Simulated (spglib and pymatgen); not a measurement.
## Li$_{13}$In$_{3}$: one structure

The cell below is in an arbitrary setting: basis, origin, orientation and order of atoms are not standard.

```cif
data_In6Li26
_chemical_formula_sum 'In6 Li26'
_space_group_name_H-M_alt 'P 1'
_space_group_IT_number 1
_cell_length_a 9.34497
_cell_length_b 9.34497
_cell_length_c 16.18596
_cell_angle_alpha 73.221
_cell_angle_beta 30.000
_cell_angle_gamma 60.000
loop_
_space_group_symop_operation_xyz
  'x, y, z'
loop_
_atom_site_label
_atom_site_type_symbol
_atom_site_fract_x
_atom_site_fract_y
_atom_site_fract_z
_atom_site_occupancy
In1 In 0.18686 0.37169 0.50989 1
In2 In 0.06186 0.99669 0.38489 1
In3 In 0.18686 0.37169 0.00989 1
In4 In 0.18686 0.87169 0.00989 1
In5 In 0.31186 0.74669 0.63489 1
In6 In 0.68686 0.37169 0.00989 1
Li1 Li 0.05238 0.49985 0.38805 1
Li2 Li 0.81502 0.74985 0.63173 1
Li3 Li 0.30870 0.24353 0.13805 1
Li4 Li 0.68686 0.87169 0.00989 1
Li5 Li 0.55870 0.49985 0.38805 1
Li6 Li 0.91967 0.13888 0.76562 1
Li7 Li 0.40821 0.12742 0.77708 1
Li8 Li 0.56186 0.49669 0.88489 1
Li9 Li 0.06502 0.99353 0.88173 1
Li10 Li 0.18686 0.87169 0.50989 1
Li11 Li 0.81502 0.24353 0.63173 1
Li12 Li 0.45405 0.60450 0.25416 1
Li13 Li 0.32134 0.24353 0.63173 1
Li14 Li 0.68686 0.87169 0.50989 1
Li15 Li 0.44259 0.61596 0.76562 1
Li16 Li 0.55870 0.99353 0.38805 1
Li17 Li 0.81186 0.24669 0.13489 1
Li18 Li 0.96551 0.61596 0.24270 1
Li19 Li 0.57134 0.99353 0.88173 1
Li20 Li 0.80238 0.74985 0.13805 1
Li21 Li 0.91967 0.61596 0.76562 1
Li22 Li 0.68686 0.37169 0.50989 1
Li23 Li 0.06502 0.49985 0.88173 1
Li24 Li 0.30870 0.74985 0.13805 1
Li25 Li 0.45405 0.12742 0.25416 1
Li26 Li 0.93113 0.12742 0.25416 1
```

Task: What is the symmetry of this crystal? Give space group, standard cell and sites.

Result: Cubic, point group m-3m, Pearson symbol cF128; the primitive cell holds 32 atoms. Sites, in one of the equivalent choices of origin:

Space group Fd-3m, origin choice 1 (No. 227); a = 13.2158 Å, b = 13.2158 Å, c = 13.2158 Å, α = 90.00°, β = 90.00°, γ = 90.00°

| atom | site | symmetry | x | y | z |
|---|---|---|---|---|---|
| Li | 8b | -43m | 0.5000 | 0.5000 | 0.5000 |
| Li | 16c | .-3m | 0.1250 | 0.1250 | 0.1250 |
| Li | 32e | .3m | 0.3807 | 0.3807 | 0.3807 |
| Li | 48f | 2.mm | 0.0000 | 0.0000 | 0.2468 |
| In | 8a | -43m | 0.0000 | 0.0000 | 0.0000 |
| In | 16d | .-3m | 0.6250 | 0.6250 | 0.6250 |

Structure: Materials Project mp-510430, relaxed with DFT. Worked out with spglib and pymatgen to 0.01 Å.
